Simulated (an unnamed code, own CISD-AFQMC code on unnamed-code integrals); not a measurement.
H4BSi, SMILES `[BH-][SiH3]` (lower triplet) (charge -1, multiplicity 3). This triplet lies 0.26 eV below the relaxed singlet at the level frozen-core CCSD(T)/aug-cc-pVTZ // PBE0-D3(BJ)/def2-TZVPD (unnamed code).

Cartesian coordinates (Å):
```xyz
6

B      1.3987    -0.4467    -0.2046
Si    -0.4618     0.0214    -0.0195
H      2.4932    -0.0812     0.1297
H     -1.4065    -0.9131    -0.7417
H     -0.9393     1.3754    -0.5378
H     -1.0844     0.0441     1.3739
```
Charge -1, spin multiplicity 3.

Frozen-core correlation energies in aug-cc-pVDZ at a geometry from PBE0-D3(BJ)/def2-TZVPD, on an HF energy of -315.85852 Ha (<S^2> = 2.02). Wave-function levels are from the unnamed code, the walk from an own CISD-AFQMC code on the unnamed code integrals (time step 0.005/Ha, trial state from CCSD amplitudes, largest double 0.02).

| level | correlation energy (mHa) |
|---|---|
| MP2 | -192.5 |
| CCSD | -235.3 |
| CCSD(T) | -242.5 |

Question: What correlation energy does phaseless AFQMC give, and where does it lie among these levels?

Answer: -243.8 ± 0.2 mHa (one standard error). AFQMC minus each level: MP2 -51.3 mHa, CCSD -8.5 mHa, CCSD(T) -1.4 mHa.
